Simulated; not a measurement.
# Ca on Cu(110): change of the work function

Wanted: Δφ(θ) for Ca/Cu(110), starting from the hollow site.

Main program and level: unnamed code; plane-wave DFT, PBE, built-in PAW.

**1. The structure**

The cell holds 4 atoms: 4 Cu. Cell: a = 3.610 Å, b = 2.553 Å, c = 21.829 Å, α = 90.0°, β = 90.0°, γ = 90.0°. Vacuum lies along c.

**2. The clean slab**

The bare slab comes first, as the zero from which every change is counted. The two lowest layers are held at bulk places and the upper ones relax. The dipole correction removes the false field that a one-sided slab makes across the periodic vacuum, so each face gets a flat vacuum level of its own.

input.yaml

```yaml
crystal:
  lattice:
    - [3.61, 0.0, 0.0]
    - [0.0, 2.5526554801, 0.0]
    - [0.0, 0.0, 21.8289832201]
  atoms:
    - { symbol: Cu, position: [0.5, 0.5, 0.412295887] }
    - { symbol: Cu, position: [0.0, 0.0, 0.4707652957] }
    - { symbol: Cu, position: [0.5, 0.5, 0.5292347043] }
    - { symbol: Cu, position: [0.0, 0.0, 0.587704113] }
kpoints:
  mp_grid: { grid: [12, 12, 1] }
hamiltonian:
  xc: pbe
scf:
  occupations: { method: fermi_dirac, width: 0.1 }
  convergence: { dr2_threshold: 1.0e-08 }
efield:
  axis: 3
  dipole_correction: true
  ramp_position: 0.97
  ramp_width: 0.06
relax:
  f_tol: 0.02
  max_steps: 60
  constraints: [{ sites: [0, 1] }]
output:
  write_potential: true
  write_density: true
  volumetric_format: npy
```

Started as:

```bash
dft run input.yaml --threads 4 --pin off --max-ram 16384MiB --backend cpu --events-out ev --progress --plain --runs-dir out
```

Numbers of over 12 decimals in the logs are rounded to 6 here.

Output:

```text
Engine: dft, aarch64-unknown-linux-gnu
Pseudopotentials: kind: paw
Pseudopotential: Cu, paw, valence charge 19, recommended cutoff 420 eV (normal), Cu.paw
Functional definition: PBE
  parameter kappa = 0.804
  parameter beta = 0.066725
  exchange = pbe_x(kappa = kappa, mu = beta*pi^2/3)
  correlation = pbe_c(beta = beta)
Crystal: 4 atoms, lattice volume = 201.156 Å³
Basis set: ecut = 420 eV, 3941 PW (Γ), exchange–correlation on 50×36×300 points (8 copies of the dense FFT grid, shifted against one another)
Bands: 46, of which v1, the nominal top of the filled ones, is band 38 counted from 1 (37 counted from 0)
Symmetry: 4 space group operations
k-points: 49 of 144
Non-local potential: Cu, projectors of the file, l = 0: 3, l = 1: 2, l = 2: 3, l = 3: 1
PAW form: soft (Blöchl's): semilocal exchange-correlation on the pseudo side does not see the compensation charge
PAW one-centre angular grid: Cu, 590 points (default); XC on 64 Gauss nodes
Initial density: superposition of atomic densities (neutral atoms: chi_scale 0, normalization atom), corrected by the library's trained network
Initial wavefunctions: pseudopotential atomic-orbital guess
Functional: x = pbe(κ = 0.804, μ = 0.219515), c = pbe(β = 0.066725)
SCF iter   1: F=—  HF=-26498.839620 eV  |F-HF|=—  |Δ(HF+E_count)|=         —  Δρ=1.83e-3  dr2=3.89e-2  ethr=1.77e-3  p=0.000 e·Å  D=1.06e-13 V/Å  ΔV_dip=-0.00 eV  dr2_dipole=1.81e-9  V_vac-E_F(+/−)=4.30/4.30 eV  ⟨swp⟩=8.6  Hψ=10023  notcnv=0  defer=21
efield: sawtooth ramp at fractional position 0.9700 (set: `efield.ramp_position`, or a place that a band, a saddle search or an elastic batch's reference lends), width 0.0600; the density the first Hamiltonian is built on has a dipole p = 0.000 e·Å; the dipole correction subtracts the counter field D = 1.06e-13 V/Å, which shifts the + side's vacuum level by -0.00 eV against the − side's; the planar-averaged density in the ramp window peaks in size at 2.8e-6 e/Å³
preconditioner: auto → LDOS  [metal: Δε(μ)=0.026 eV  Ē_g=7.341 eV  σ=0.100 eV  W_gap=0.07  n_scr=38 (ndim 8)  ℏωp=17.4 eV  f_vac=0.693  D(μ)=1.55/eV (n_scr^D=8)  β→1.0]
SCF iter   2: F=—  HF=-26498.849870 eV  |F-HF|=—  |Δ(HF+E_count)|=   1.03e-2  Δρ=4.30e-3  dr2=2.76e-2  ethr=5.11e-5  p=0.000 e·Å  D=3.40e-5 V/Å  ΔV_dip=-0.00 eV  dr2_dipole=5.64e-8  V_vac-E_F(+/−)=4.39/4.39 eV  ⟨swp⟩=2.1  Hψ=4075  notcnv=0  defer=70
SCF iter   3: F=—  HF=-26498.844260 eV  |F-HF|=—  |Δ(HF+E_count)|=   5.61e-3  Δρ=8.28e-4  dr2=2.23e-3  ethr=3.63e-5  p=0.000 e·Å  D=1.32e-5 V/Å  ΔV_dip=-0.00 eV  dr2_dipole=4.16e-9  V_vac-E_F(+/−)=4.39/4.39 eV  ⟨swp⟩=2.1  Hψ=2910  notcnv=0  defer=70
SCF iter   4: F=—  HF=-26498.844465 eV  |F-HF|=—  |Δ(HF+E_count)|=   2.05e-4  Δρ=7.03e-4  dr2=8.80e-4  ethr=2.94e-6  p=0.000 e·Å  D=1.59e-5 V/Å  ΔV_dip=-0.00 eV  dr2_dipole=8.09e-10  V_vac-E_F(+/−)=4.38/4.38 eV  ⟨swp⟩=2.0  Hψ=3327  notcnv=0  defer=70
SCF iter   5: F=—  HF=-26498.844446 eV  |F-HF|=—  |Δ(HF+E_count)|=   1.91e-5  Δρ=3.29e-4  dr2=1.36e-4  ethr=1.16e-6  p=0.000 e·Å  D=8.78e-6 V/Å  ΔV_dip=-0.00 eV  dr2_dipole=4.02e-9  V_vac-E_F(+/−)=4.40/4.40 eV  ⟨swp⟩=2.0  Hψ=3374  notcnv=0  defer=70
SCF iter   6: F=—  HF=-26498.844437 eV  |F-HF|=—  |Δ(HF+E_count)|=   9.29e-6  Δρ=1.60e-4  dr2=3.83e-5  ethr=1.79e-7  p=0.000 e·Å  D=8.06e-6 V/Å  ΔV_dip=-0.00 eV  dr2_dipole=3.90e-10  V_vac-E_F(+/−)=4.40/4.40 eV  ⟨swp⟩=2.0  Hψ=3190  notcnv=0  defer=70
SCF iter   7: F=—  HF=-26498.844451 eV  |F-HF|=—  |Δ(HF+E_count)|=   1.37e-5  Δρ=3.90e-5  dr2=3.52e-6  ethr=5.04e-8  p=0.000 e·Å  D=5.05e-6 V/Å  ΔV_dip=-0.00 eV  dr2_dipole=8.10e-10  V_vac-E_F(+/−)=4.40/4.40 eV  ⟨swp⟩=2.0  Hψ=3148  notcnv=0  defer=70
SCF iter   8: F=—  HF=-26498.844410 eV  |F-HF|=—  |Δ(HF+E_count)|=   4.11e-5  Δρ=2.98e-5  dr2=1.11e-6  ethr=4.63e-9  p=0.000 e·Å  D=4.46e-6 V/Å  ΔV_dip=-0.00 eV  dr2_dipole=1.52e-9  V_vac-E_F(+/−)=4.41/4.41 eV  ⟨swp⟩=2.1  Hψ=3322  notcnv=0  defer=70
SCF iter   9: F=—  HF=-26498.844409 eV  |F-HF|=—  |Δ(HF+E_count)|=   5.06e-7  Δρ=6.35e-6  dr2=4.66e-8  ethr=1.46e-9  p=0.000 e·Å  D=3.61e-8 V/Å  ΔV_dip=-0.00 eV  dr2_dipole=3.83e-10  V_vac-E_F(+/−)=4.41/4.41 eV  ⟨swp⟩=2.0  Hψ=3183  notcnv=0  defer=70
SCF iter  10: F=—  HF=-26498.844410 eV  |F-HF|=—  |Δ(HF+E_count)|=   6.09e-7  Δρ=7.32e-6  dr2=7.28e-8  ethr=1.32e-11  p=0.000 e·Å  D=1.52e-6 V/Å  ΔV_dip=-0.00 eV  dr2_dipole=1.45e-10  V_vac-E_F(+/−)=4.41/4.41 eV  ⟨swp⟩=9.8  Hψ=15612  notcnv=0
SCF iter  11: F=—  HF=-26498.844410 eV  |F-HF|=—  |Δ(HF+E_count)|=   3.21e-8  Δρ=4.38e-6  dr2=2.56e-8  ethr=6.13e-11  p=-0.000 e·Å  D=-3.92e-7 V/Å  ΔV_dip=0.00 eV  dr2_dipole=9.38e-11  V_vac-E_F(+/−)=4.41/4.41 eV  ⟨swp⟩=2.0  Hψ=3419  notcnv=0  defer=61
SCF iter  12: F=-26498.844410 eV  HF=-26498.844410 eV  |F-HF|=4.57e-9  |Δ(HF+E_count)|=   3.61e-8  Δρ=7.69e-7  dr2=8.91e-10  ethr=1.32e-11  p=0.000 e·Å  D=9.59e-8 V/Å  ΔV_dip=-0.00 eV  dr2_dipole=1.50e-12  V_vac-E_F(+/−)=4.41/4.41 eV  ⟨swp⟩=8.8  Hψ=13776  notcnv=0
SCF 1 converged in 12 iterations: F = -26498.844410 eV  dr2 = 8.91e-10
  greatest PAW one-centre occupation: 1.000 electrons in one spin orbital (limit 2), on the Cu atom at site 0 (counted from 0), in its partial waves of l = 0
relax step   1: F+E_penalty+E_count = -26498.84440968 eV  Δ(F+E_penalty+E_count) = +0.000e0 eV  max|allowed force component| = 4.337e-1 eV/Å  Δτ_max = 0.0000 Å  (12 SCF iters, accepted)
Initial density: handed on by an earlier stage of this run
Initial wavefunctions: those handed on with the density
iter 1 solved again at ethr=2.74e-6 eV; its pass at ethr=3.10e-3 eV (dr2=2.08e-3 eV) is discarded
SCF iter   1: F=—  HF=-26498.856507 eV  |F-HF|=—  |Δ(HF+E_count)|=         —  Δρ=1.47e-3  dr2=2.03e-3  ethr=2.74e-6  p=0.000 e·Å  D=2.87e-7 V/Å  ΔV_dip=-0.00 eV  dr2_dipole=7.89e-6  V_vac-E_F(+/−)=4.41/4.41 eV  ⟨swp⟩=2.4  Hψ=7328  notcnv=0  defer=69
efield: sawtooth ramp at fractional position 0.9700 (set: `efield.ramp_position`, or a place that a band, a saddle search or an elastic batch's reference lends), width 0.0600; the density the first Hamiltonian is built on has a dipole p = 0.000 e·Å; the dipole correction subtracts the counter field D = 2.87e-7 V/Å, which shifts the + side's vacuum level by -0.00 eV against the − side's; the planar-averaged density in the ramp window peaks in size at 3.4e-6 e/Å³
preconditioner: auto → LDOS  [metal: Δε(μ)=0.060 eV  Ē_g=7.457 eV  σ=0.100 eV  W_gap=0.15  n_scr=38 (ndim 8)  ℏωp=17.4 eV  f_vac=0.692  D(μ)=1.63/eV (n_scr^D=8)  β→1.0]
[...]
SCF iter   6: F=—  HF=-26498.855709 eV  |F-HF|=—  |Δ(HF+E_count)|=   6.74e-7  Δρ=1.18e-5  dr2=4.45e-7  ethr=1.14e-8  p=-0.000 e·Å  D=-4.32e-5 V/Å  ΔV_dip=0.00 eV  dr2_dipole=9.52e-8  V_vac-E_F(+/−)=4.42/4.41 eV  ⟨swp⟩=2.0  Hψ=3175  notcnv=0  defer=69
SCF iter   7: F=—  HF=-26498.855710 eV  |F-HF|=—  |Δ(HF+E_count)|=   8.10e-7  Δρ=1.42e-5  dr2=2.37e-7  ethr=5.86e-10  p=-0.000 e·Å  D=-2.57e-5 V/Å  ΔV_dip=0.00 eV  dr2_dipole=4.48e-10  V_vac-E_F(+/−)=4.41/4.41 eV  ⟨swp⟩=3.6  Hψ=4531  notcnv=0  defer=69
SCF iter   8: F=—  HF=-26498.855710 eV  |F-HF|=—  |Δ(HF+E_count)|=   6.54e-8  Δρ=3.90e-6  dr2=2.56e-8  ethr=3.11e-10  p=-0.000 e·Å  D=-1.95e-5 V/Å  ΔV_dip=0.00 eV  dr2_dipole=2.48e-11  V_vac-E_F(+/−)=4.41/4.41 eV  ⟨swp⟩=2.0  Hψ=3159  notcnv=0  defer=69
SCF iter   9: F=-26498.855710 eV  HF=-26498.855710 eV  |F-HF|=7.00e-9  |Δ(HF+E_count)|=   5.23e-8  Δρ=1.91e-6  dr2=7.75e-9  ethr=1.32e-11  p=-0.000 e·Å  D=-1.52e-5 V/Å  ΔV_dip=0.00 eV  dr2_dipole=1.50e-10  V_vac-E_F(+/−)=4.41/4.41 eV  ⟨swp⟩=9.0  Hψ=14755  notcnv=0
SCF 2 converged in 9 iterations: F = -26498.855710 eV  dr2 = 7.75e-9
relax step   2: F+E_penalty+E_count = -26498.85571010 eV  Δ(F+E_penalty+E_count) = -1.130e-2 eV  max|allowed force component| = 3.031e-1 eV/Å  Δτ_max = 0.0205 Å  (9 SCF iters, accepted)
SCF iter   1: F=—  HF=-26498.870325 eV  |F-HF|=—  |Δ(HF+E_count)|=         —  Δρ=3.28e-3  dr2=1.04e-2  ethr=1.38e-4  p=-0.000 e·Å  D=-1.53e-5 V/Å  ΔV_dip=0.00 eV  dr2_dipole=6.45e-5  V_vac-E_F(+/−)=4.42/4.42 eV  ⟨swp⟩=4.6  Hψ=5913  notcnv=0  defer=69
efield: sawtooth ramp at fractional position 0.9700 (set: `efield.ramp_position`, or a place that a band, a saddle search or an elastic batch's reference lends), width 0.0600; the density the first Hamiltonian is built on has a dipole p = -0.000 e·Å; the dipole correction subtracts the counter field D = -1.53e-5 V/Å, which shifts the + side's vacuum level by +0.00 eV against the − side's; the planar-averaged density in the ramp window peaks in size at 5.0e-6 e/Å³
preconditioner: auto → LDOS  [metal: Δε(μ)=0.062 eV  Ē_g=7.466 eV  σ=0.100 eV  W_gap=0.15  n_scr=38 (ndim 8)  ℏωp=17.4 eV  f_vac=0.693  D(μ)=1.60/eV (n_scr^D=8)  β→1.0]
SCF iter   2: F=—  HF=-26498.867857 eV  |F-HF|=—  |Δ(HF+E_count)|=   2.47e-3  Δρ=2.53e-3  dr2=9.92e-3  ethr=1.36e-5  p=-0.001 e·Å  D=-6.25e-4 V/Å  ΔV_dip=0.01 eV  dr2_dipole=2.97e-4  V_vac-E_F(+/−)=4.46/4.44 eV  ⟨swp⟩=2.0  Hψ=4766  notcnv=0  defer=67
SCF iter   3: F=—  HF=-26498.868105 eV  |F-HF|=—  |Δ(HF+E_count)|=   2.49e-4  Δρ=2.95e-3  dr2=1.06e-2  ethr=1.31e-5  p=0.001 e·Å  D=4.83e-4 V/Å  ΔV_dip=-0.01 eV  dr2_dipole=3.94e-5  V_vac-E_F(+/−)=4.42/4.43 eV  ⟨swp⟩=2.0  Hψ=4201  notcnv=0  defer=67
SCF iter   4: F=—  HF=-26498.866901 eV  |F-HF|=—  |Δ(HF+E_count)|=   1.20e-3  Δρ=1.88e-3  dr2=4.37e-3  ethr=1.31e-5  p=0.000 e·Å  D=2.41e-4 V/Å  ΔV_dip=-0.01 eV  dr2_dipole=1.68e-5  V_vac-E_F(+/−)=4.42/4.43 eV  ⟨swp⟩=1.0  Hψ=2189  notcnv=0  defer=67
SCF iter   5: F=—  HF=-26498.866139 eV  |F-HF|=—  |Δ(HF+E_count)|=   7.61e-4  Δρ=4.79e-4  dr2=2.67e-4  ethr=5.75e-6  p=-0.000 e·Å  D=-1.94e-4 V/Å  ΔV_dip=0.00 eV  dr2_dipole=4.24e-7  V_vac-E_F(+/−)=4.43/4.43 eV  ⟨swp⟩=2.0  Hψ=3232  notcnv=0  defer=67
SCF iter   6: F=—  HF=-26498.866075 eV  |F-HF|=—  |Δ(HF+E_count)|=   6.42e-5  Δρ=6.53e-5  dr2=7.23e-6  ethr=3.51e-7  p=-0.000 e·Å  D=-2.68e-4 V/Å  ΔV_dip=0.01 eV  dr2_dipole=2.93e-7  V_vac-E_F(+/−)=4.43/4.43 eV  ⟨swp⟩=2.0  Hψ=3246  notcnv=0  defer=67
SCF iter   7: F=—  HF=-26498.866019 eV  |F-HF|=—  |Δ(HF+E_count)|=   5.56e-5  Δρ=3.49e-5  dr2=2.80e-6  ethr=9.52e-9  p=-0.000 e·Å  D=-3.00e-4 V/Å  ΔV_dip=0.01 eV  dr2_dipole=3.05e-7  V_vac-E_F(+/−)=4.43/4.43 eV  ⟨swp⟩=2.0  Hψ=3994  notcnv=0  defer=67
SCF iter   8: F=—  HF=-26498.866020 eV  |F-HF|=—  |Δ(HF+E_count)|=   3.36e-7  Δρ=3.28e-5  dr2=1.56e-6  ethr=3.69e-9  p=-0.000 e·Å  D=-3.00e-4 V/Å  ΔV_dip=0.01 eV  dr2_dipole=7.27e-8  V_vac-E_F(+/−)=4.43/4.43 eV  ⟨swp⟩=2.0  Hψ=3106  notcnv=0  defer=67
SCF iter   9: F=—  HF=-26498.866020 eV  |F-HF|=—  |Δ(HF+E_count)|=   3.69e-8  Δρ=5.54e-6  dr2=1.37e-7  ethr=2.06e-9  p=-0.000 e·Å  D=-3.03e-4 V/Å  ΔV_dip=0.01 eV  dr2_dipole=2.28e-8  V_vac-E_F(+/−)=4.43/4.43 eV  ⟨swp⟩=2.0  Hψ=3035  notcnv=0  defer=67
SCF iter  10: F=-26498.866020 eV  HF=-26498.866020 eV  |F-HF|=6.27e-8  |Δ(HF+E_count)|=   1.36e-7  Δρ=1.68e-6  dr2=5.92e-9  ethr=1.32e-11  p=-0.000 e·Å  D=-3.04e-4 V/Å  ΔV_dip=0.01 eV  dr2_dipole=2.60e-10  V_vac-E_F(+/−)=4.43/4.43 eV  ⟨swp⟩=7.9  Hψ=15803  notcnv=0
SCF 3 converged in 10 iterations: F = -26498.866020 eV  dr2 = 5.92e-9
relax step   3: F+E_penalty+E_count = -26498.86601991 eV  Δ(F+E_penalty+E_count) = -1.031e-2 eV  max|allowed force component| = 6.178e-3 eV/Å  Δτ_max = 0.0556 Å  (10 SCF iters, accepted)
NSCF: frozen V_eff on 49 k-points
the search or the solves at the SCF's close seem to have found levels that the self-consistency loop had missed (the run counts 1). By its estimate they hold under 1e-12 electrons; where the run keeps them, the occupations were computed again with them
WARN: The input density's exchange-correlation potential varies sharply where the density is thin. Do not read a vacuum level from v_tot or v_xc, or from such a field of the output density. On a cell that repeats whose density bears no net charge and no dipole along the vacuum's axis use v_es (v_loc + v_h of the components); under efield.dipole_correction with no amplitude use v_es + v_field, which holds any external [...]
SCF converged after 10 iterations
Free energy (F): -26498.866020 eV
Harris-Foulkes:  -26498.866020 eV  (|F-HF|=6.27e-8)
Internal energy: -26498.813342 eV  (E = F + TS)
E sigma→0 (E₀):  -26498.839681 eV
Entropy (-TS):   -0.052678 eV (-13.170 meV/atom)
Fermi energy:    0.599702 eV
Dipole field:    D = -0.000325 V/Å  (p = -0.000362 e·Å, saw-weighted, corrected)
Work function:   Φ+ = 4.4340 eV   Φ− = 4.4269 eV
Levels:          The Fermi level and band energies are counted from a zero that moves with the ramp; work functions are not
--- Per-component energies (eV) ---
  E_band       = -2645.086871
  E_kinetic    = 1197.356169
  E_local      = -139158.538289  (includes V_loc(G=0)·N_el)
  E_nonlocal   = 1570.109886
  E_hartree    = 68014.072616
  E_xc         = -353.452587
  E_vxc        = -455.672866  (∫ρ·V_xc dr)
  E_paw        = -6661.783575  (= ΣΔE_a)
  E_vpaw       = -1826.478682  (= ΣTr[D̂ρ^β])
  E_aug_tail   = 0.001113  (compensation charges beyond the density's cutoff)
  E_efield     = 0.000000  (sawtooth field / dipole correction)
  E_vefield    = 0.000260  (∫n·V_field dr)
  E_ewald      = 48893.421326
  E_smearing   = -0.052678  (= −TS)
  E_closure    = 0.000000  (closes the sum)
  Σ components = -26498.866020   (vs F -26498.866020, Δ=0.00e0)
--- Forces (eV/Å), atoms counted from 1 ---
  atom   1  Cu     0.00000000     0.00000000     0.39489467
  atom   2  Cu     0.00000000     0.00000000    -0.39547061
  atom   3  Cu     0.00000000     0.00000000     0.00617840
  atom   4  Cu     0.00000000     0.00000000    -0.00556464
  max |Σ_I F_I| component: 3.78e-5 eV/Å
--- Band table (eV; the first three rows and the last of 49) ---
  k-point 0: bands = [... 34 lower, -1.1118, -0.9747, -0.9585, -0.7847, -0.0266, 2.7061, 3.7012, 4.5938, ... 4 higher]
  k-point 1: bands = [... 34 lower, -1.0342, -1.0075, -0.8924, -0.8681, 0.1231, 2.8767, 4.0118, 4.7516, ... 4 higher]
  k-point 2: bands = [... 34 lower, -1.0976, -1.0026, -0.9500, -0.8175, 0.5503, 3.3665, 4.8493, 5.2218, ... 4 higher]
  k-point 48: bands = [... 34 lower, -0.8274, -0.7855, 1.2466, 1.2826, 4.3491, 4.4451, 4.8089, 4.8495, ... 4 higher]
--- Relaxed structure (3 steps of the walk, 3 accepted, 0 SCFs on fresh bases) ---
  F+E_penalty+E_count = -26498.86601991 eV   max|allowed force component| = 6.178e-3 eV/Å
  atoms:
    - { symbol: Cu, position: [0.5, 0.5, 0.412296] }
    - { symbol: Cu, position: [0.0, 0.0, 0.4707652957] }
    - { symbol: Cu, position: [0.5, 0.5, 0.532718] }
    - { symbol: Cu, position: [0.0, 0.0, 0.586149] }
```

Elapsed: 39 s, on 4 threads of Arm Neoverse V1, shared host; peak memory 0.68 GiB.

The steps of the relaxation:

| step | energy less that of the first step (eV) | largest force component (eV/Å) |
| --- | --- | --- |
| 1 | 0.0000 | 0.4337 |
| 2 | -0.0113 | 0.3031 |
| 3 | -0.0216 | 0.0062 |

Forces are held to the 4 operations that the run works with; a distortion that breaks them can't arise in this run.

The atoms that moved most (Å):

| atom | dx | dy | dz | length |
| --- | --- | --- | --- | --- |
| Cu3 | 0.000 | 0.000 | 0.076 | 0.076 |
| Cu4 | 0.000 | 0.000 | -0.034 | 0.034 |

This step gave:

* energy at zero smearing: -26498.8397 eV
* work function, upper face: 4.434 eV
* dipole along the normal: -3.62e-4 e·Å

Running mean over 1.276 Å of the planar mean; the ramp of the sawtooth is left out. Table of electron's electrostatic potential energy less the Fermi level by z:

z (Å), electron's electrostatic potential energy less the Fermi level (eV) and a bar from the least value:
```
        3       4.43 ##############################
        4       4.43 ##############################
        5       4.43 ##############################
        6       4.40 ##############################
        7       4.17 #############################
        8       0.97 #######################
        9      -7.52 #####
       10      -8.65 ##
       11      -8.19 ###
       12      -9.65 
       13      -6.67 ######
       14       2.39 ##########################
       15       4.28 ##############################
       16       4.42 ##############################
       17       4.43 ##############################
       18       4.43 ##############################
```

The relaxation took 3 steps and lowered the energy by 0.022 eV; the largest force on the free atoms ends at 0.0062 eV/Å.

The work function of the upper face is 4.43 eV.

(Continued in part 2 of 4.)

[Logs are printed without paths, hosts, clocks, repeated set-up lines and the standing remarks that a program may print on its own settings, such as how far it seeks lower states.]

[Hosts, paths, dates, database ids (printed as entryN), source tags and the programs' standing remarks are cut or masked in the printed files.]

[Maps of the electrostatic potential energy from the program leave out the sawtooth potential of an applied field or a dipole correction, so their vacuum need not be flat; planar profiles and work functions include it.]
